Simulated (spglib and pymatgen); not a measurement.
Space group P6₃cm (No. 185); a = b = 6.0097 Å, c = 11.6169 Å, α = β = 90.00°, γ = 120.00°

```
atom  site  symmetry       x       y       z
----  ----  --------  ------  ------  ------
Tm      4b       3..  0.3333  0.6667  0.2318
Tm      2a       3.m  0.0000  0.0000  0.2767
Fe      6c       ..m  0.3340  0.3340  0.5005
O       6c       ..m  0.3629  0.3629  0.3366
O       6c       ..m  0.3038  0.3038  0.6668
O       4b       3..  0.3333  0.6667  0.0235
O       2a       3.m  0.0000  0.0000  0.4749
```

Task: Do the factor-group analysis of the Γ-point phonons.

Result: Point group 6mm, 30 atoms in the primitive cell, 90 modes. Γ = 10A1 + 5A2 + 5B1 + 10B2 + 15E1 + 15E2. Acoustic: A1 + E1. IR active: 9A1 + 14E1. Raman active: 9A1 + 14E1 + 15E2. Silent: 5A2 + 5B1 + 10B2. (Labels as in phonopy's character tables, standard setting.)

The structure is the DFT-relaxed one (GGA, GGA+U or r2SCAN) of Materials Project entry mp-558400. Analysis: spglib and pymatgen, 0.01 Å.
